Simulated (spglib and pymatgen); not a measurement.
Pb3I2(Cl2O3)2 in C2/c

```cif
data_Cl16I8O24Pb12
_chemical_formula_sum 'Pb12 I8 Cl16 O24'
_space_group_name_H-M_alt 'C2/c'
_space_group_IT_number 15
_space_group_name_Hall '-C 2yc'
_cell_length_a 15.72477
_cell_length_b 7.54060
_cell_length_c 12.19579
_cell_angle_alpha 90.000
_cell_angle_beta 118.130
_cell_angle_gamma 90.000
loop_
_atom_site_label
_atom_site_type_symbol
_atom_site_symmetry_multiplicity
_atom_site_Wyckoff_symbol
_atom_site_fract_x
_atom_site_fract_y
_atom_site_fract_z
_atom_site_occupancy
Pb1 Pb 4 e 0.00000 0.16800 0.25000 1
Pb2 Pb 8 f 0.30070 0.35630 0.32470 1
I1 I 8 f 0.44880 0.21590 0.02710 1
Cl1 Cl 8 f 0.37520 0.04930 0.22920 1
Cl2 Cl 8 f 0.20390 0.05390 0.38990 1
O1 O 8 f 0.00530 0.08670 0.62150 1
O2 O 8 f 0.14770 0.18570 0.11570 1
O3 O 8 f 0.04170 0.31870 0.47650 1
```

Problem. Decompose the zone-centre vibrations into irreducible representations and say which are IR or Raman active.

Solution. Point group 2/m, 30 atoms in the primitive cell, 90 modes. Γ = 22Ag + 23Bg + 22Au + 23Bu. Acoustic: Au + 2Bu. IR active: 21Au + 21Bu. Raman active: 22Ag + 23Bg. Silent: none. (Labels as in phonopy's character tables, standard setting.)

The structure is the DFT-relaxed one (GGA, GGA+U or r2SCAN) of Materials Project entry mp-974035. Analysis: spglib and pymatgen, 0.01 Å.
